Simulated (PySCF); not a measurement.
Gas-phase reaction: SiHF + H₂ ⇌ SiH₃F

Method: PySCF energies plus ideal-gas RRHO corrections (1 bar). † marks an energy on the PBE0/def2-TZVP geometry and frequencies. All species are closed-shell singlets. B3LYP is the form with VWN-RPA correlation. SiHF: computed as isolated molecules; such fragments, hydroxides, amides, oligomers or adducts are transient or little studied in the gas.

LDA/def2-TZVP† gives ΔH°(298 K) = -222 kJ.

What do PBE0/def2-SVP†, HF/def2-TZVP†, B3LYP/def2-TZVP† give?

PBE0/def2-SVP†: -216 kJ; HF/def2-TZVP†: -221 kJ; B3LYP/def2-TZVP†: -196 kJ. For scale, ΔH°(298 K) is -222 kJ at this level, -198 kJ at ωB97M-V/def2-TZVP†, and runs from -258 to -177 kJ over the 20 levels computed.
